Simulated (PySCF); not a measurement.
Gas-phase reaction: 2 Si + 3 HCl ⇌ H3SiSiCl3

Energies from PySCF, thermal terms from the rigid-rotor harmonic-oscillator model, ideal gas at 1 bar. † marks an energy on the PBE0/def2-TZVP geometry and frequencies; other levels use their own. MP2 freezes the core. 6-31G* has spherical d functions here. Open shells (unrestricted): Si (multiplicity 3, electronic degeneracy 9); the rest are closed-shell singlets. Spin-orbit splitting is ignored; it lowers the true energy and changes the entropy of Si. B3LYP is the form with VWN-RPA correlation. H3SiSiCl3: computed as isolated molecules; such fragments, hydroxides, amides, oligomers or adducts are transient or little studied in the gas. MP2 isn't extrapolated to the basis-set limit; its ΔH°(298 K) is -1011.0 kJ in def2-SVP and -1080.0 kJ in def2-TZVPP. The harmonic model lacks anharmonicity and excited electronic states, which grow with temperature; levels with a mode under 35 cm⁻¹ are left out. Internal rotation in H3SiSiCl3 is treated as a harmonic vibration of one conformer, which makes the entropy rough.

```json
[
 {"level": "B3LYP/6-31G*", "ΔE electronic, kJ": "-1048", "ΔH°(298 K), kJ": "-1034", "ΔS°(298 K), J/K": "-523", "ΔG°(2000 K), kJ": "-16"},
 {"level": "B3LYP/def2-TZVP†", "ΔE electronic, kJ": "-1048", "ΔH°(298 K), kJ": "-1036", "ΔS°(298 K), J/K": "-521", "ΔG°(2000 K), kJ": "-23"},
 {"level": "MP2/def2-TZVPP†", "ΔE electronic, kJ": "-1092", "ΔH°(298 K), kJ": "-1080", "ΔS°(298 K), J/K": "-521", "ΔG°(2000 K), kJ": "-67"},
 {"level": "PBE0/def2-QZVP†", "ΔE electronic, kJ": "-1087", "ΔH°(298 K), kJ": "-1075", "ΔS°(298 K), J/K": "-521", "ΔG°(2000 K), kJ": "-62"},
 {"level": "PBE0/def2-TZVP", "ΔE electronic, kJ": "-1097", "ΔH°(298 K), kJ": "-1085", "ΔS°(298 K), J/K": "-521", "ΔG°(2000 K), kJ": "-72"},
 {"level": "LDA/def2-TZVP†", "ΔE electronic, kJ": "-1235", "ΔH°(298 K), kJ": "-1223", "ΔS°(298 K), J/K": "-521", "ΔG°(2000 K), kJ": "-210"}
]
```
ΔH° is lowest at LDA/def2-TZVP† and highest at B3LYP/6-31G*. No reference value is set beside these.
